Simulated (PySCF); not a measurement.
C₄H₉FO, SMILES CC[C@@H](F)CO. The structure is a stationary point at ωB97X-D3(BJ)/def2-SVP. One conformer was computed; it need not be the lowest.

Level of theory: ωB97X-D3(BJ)/def2-SVP in PySCF.

Harmonic wavenumbers (cm⁻¹): 96, 128, 208, 243, 259, 313, 430, 478, 533, 782, 852, 974, 1004, 1073, 1098, 1149, 1155, 1170, 1230, 1293, 1333, 1353, 1390, 1409, 1436, 1452, 1468, 1480, 1493, 1501, 3039, 3052, 3066, 3079, 3138, 3141, 3157, 3172, 3884. Rotational constants (GHz): 5.177, 2.308, 1.730; symmetry number 1.

Problem. Work out the zero-point energy and the ideal-gas rigid-rotor harmonic-oscillator thermochemistry at 298.15 K and 1 atm.

Solution. ZPE = ½ Σ hcν = ½ × 57510 cm⁻¹ = 82.21 kcal/mol. H − E(el) = 87.41 kcal/mol. Entropy in cal/(mol K): translation 39.47, rotation 27.14, vibration 16.60, total 83.22. G − E(el) = 62.60 kcal/mol. Cp = 27.33 cal/(mol K). Modes under 150 cm⁻¹ make the vibrational entropy uncertain.
